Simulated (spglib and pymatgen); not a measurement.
An unreduced description of a crystal follows.

```
HfTlCuS3
1.0
    0.00000     0.00000    -9.73774
    0.00000   -14.26737     0.00000
   -1.84976    -7.13368     0.00000
Cu Hf S Tl
2 2 6 2
Direct
  0.94899   0.07712   0.76263
  0.44899   0.99988   0.76263
  0.19899   0.53850   0.76263
  0.69899   0.53850   0.76263
  0.74761   0.15842   0.76263
  0.15037   0.15842   0.76263
  0.94899   0.47909   0.76263
  0.44899   0.59791   0.76263
  0.65037   0.91858   0.76263
  0.24761   0.91858   0.76263
  0.94899   0.79466   0.76263
  0.44899   0.28234   0.76263
```

**Question.** Reduce this cell to its standard setting and name the space group.

**Answer.** Orthorhombic, point group mmm, Pearson symbol oS24; the primitive cell holds 12 atoms. Sites, in one of the equivalent choices of origin:

Space group Cmcm (No. 63); a = 3.700 Å, b = 14.267 Å, c = 9.738 Å, α = 90.00°, β = 90.00°, γ = 90.00°

```json
[
 {"atom": "Hf", "site": "4a", "symmetry": "2/m..", "x": "0.0000", "y": "0.0000", "z": "0.0000"},
 {"atom": "Tl", "site": "4c", "symmetry": "m2m", "x": "0.0000", "y": "0.7438", "z": "0.2500"},
 {"atom": "Cu", "site": "4c", "symmetry": "m2m", "x": "0.0000", "y": "0.4614", "z": "0.2500"},
 {"atom": "S", "site": "8f", "symmetry": "m..", "x": "0.0000", "y": "0.3801", "z": "0.0486"},
 {"atom": "S", "site": "4c", "symmetry": "m2m", "x": "0.0000", "y": "0.0594", "z": "0.2500"}
]
```

Structure: Materials Project mp-9396, relaxed with DFT. Worked out with spglib and pymatgen to 0.01 Å.
